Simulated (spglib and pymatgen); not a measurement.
```cif
data_Dy4Tc8
_chemical_formula_sum 'Dy4 Tc8'
_space_group_name_H-M_alt 'P63/mmc'
_space_group_IT_number 194
_space_group_name_Hall '-P 6c 2c'
_cell_length_a 5.34242
_cell_length_b 5.34242
_cell_length_c 8.84465
_cell_angle_alpha 90.000
_cell_angle_beta 90.000
_cell_angle_gamma 120.000
loop_
_atom_site_label
_atom_site_type_symbol
_atom_site_symmetry_multiplicity
_atom_site_Wyckoff_symbol
_atom_site_fract_x
_atom_site_fract_y
_atom_site_fract_z
_atom_site_occupancy
Dy1 Dy 4 f 0.33333 0.66667 0.06273 1
Tc1 Tc 2 a 0.00000 0.00000 0.00000 1
Tc2 Tc 6 h 0.34288 0.17144 0.25000 1
```

**Question.** Describe the stacking of atomic layers parallel to (001) and the surface mesh of an ideal cut.

**Answer.** Surface mesh 5.342 Å × 5.342 Å, angle 120.0°, area 24.72 Å². The stacking repeats (up to a lateral shift) every 8.845 Å. Layers (atoms within 0.1 Å grouped), per mesh:

```tsv
layer	height (Å)	atoms	gap to next (Å)
1	0.00	Dy	0.55
2	0.55	Tc	0.55
3	1.11	Dy	1.66
4	2.77	Tc3	1.66
5	4.42	Dy	0.55
6	4.98	Tc	0.55
7	5.53	Dy	1.66
8	7.19	Tc3	1.66
```

The structure is the DFT-relaxed one (GGA, GGA+U or r2SCAN) of Materials Project entry mp-1102084. Worked out with spglib and pymatgen to 0.01 Å.
